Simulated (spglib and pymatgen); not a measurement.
Space group P-1 (No. 2); a = 5.5693 Å, b = 5.8899 Å, c = 7.7681 Å, α = 110.49°, β = 96.15°, γ = 105.98°

```csv
atom,site,symmetry,x,y,z
Na,1a,-1,0.0000,0.0000,0.0000
Zr,2i,1,0.5158,0.7320,0.2370
Cu,1g,-1,0.0000,0.5000,0.5000
F,2i,1,0.2486,0.8221,0.1136
F,2i,1,0.8094,0.0552,0.2822
F,2i,1,0.2408,0.5163,0.3415
F,2i,1,0.3470,0.3392,0.0239
F,2i,1,0.2220,0.3999,0.6503
F,1f,-1,0.5000,0.0000,0.5000
```

**Question.** Generate every atomic position in the conventional cell.

**Answer.** 15 atoms, in fractional coordinates:

```json
[
 {"atom": "Na", "x": "0.0000", "y": "0.0000", "z": "0.0000"},
 {"atom": "Zr", "x": "0.4842", "y": "0.2680", "z": "0.7630"},
 {"atom": "Zr", "x": "0.5158", "y": "0.7320", "z": "0.2370"},
 {"atom": "Cu", "x": "0.0000", "y": "0.5000", "z": "0.5000"},
 {"atom": "F", "x": "0.2486", "y": "0.8221", "z": "0.1136"},
 {"atom": "F", "x": "0.7514", "y": "0.1779", "z": "0.8864"},
 {"atom": "F", "x": "0.1906", "y": "0.9448", "z": "0.7178"},
 {"atom": "F", "x": "0.8094", "y": "0.0552", "z": "0.2822"},
 {"atom": "F", "x": "0.2408", "y": "0.5163", "z": "0.3415"},
 {"atom": "F", "x": "0.7592", "y": "0.4837", "z": "0.6585"},
 {"atom": "F", "x": "0.3470", "y": "0.3392", "z": "0.0239"},
 {"atom": "F", "x": "0.6530", "y": "0.6608", "z": "0.9761"},
 {"atom": "F", "x": "0.2220", "y": "0.3999", "z": "0.6503"},
 {"atom": "F", "x": "0.7780", "y": "0.6001", "z": "0.3497"},
 {"atom": "F", "x": "0.5000", "y": "0.0000", "z": "0.5000"}
]
```

Structure: Materials Project mp-559126, relaxed with DFT. Worked out with spglib and pymatgen to 0.01 Å.
